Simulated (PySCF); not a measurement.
Gas-phase reaction: 3 H2Te + 2 C3H8 ⇌ 3 Te(CH3)2 + 2 H2

Energies from PySCF, thermal terms from the rigid-rotor harmonic-oscillator model, ideal gas at 1 bar. † marks an energy on the PBE0/def2-TZVP geometry and frequencies. MP2 and CCSD(T) freeze the core. All species are closed-shell singlets. Te: scalar-relativistic def2 core potential, no spin-orbit coupling. MP2 isn't extrapolated to the basis-set limit. CCSD(T) isn't extrapolated to the basis-set limit.

MP2/def2-SVP† gives ΔH°(298 K) = 169 kJ.

### Question
What do LDA/def2-TZVP†, CCSD(T)/def2-SVP†, HF/def2-TZVP† give?

### Answer
LDA/def2-TZVP†: 125 kJ; CCSD(T)/def2-SVP†: 198 kJ; HF/def2-TZVP†: 159 kJ. For scale, ΔH°(298 K) is 169 kJ at this level, 97 kJ at ωB97M-V/def2-TZVP†, and runs from 54 to 310 kJ over the 18 levels computed.
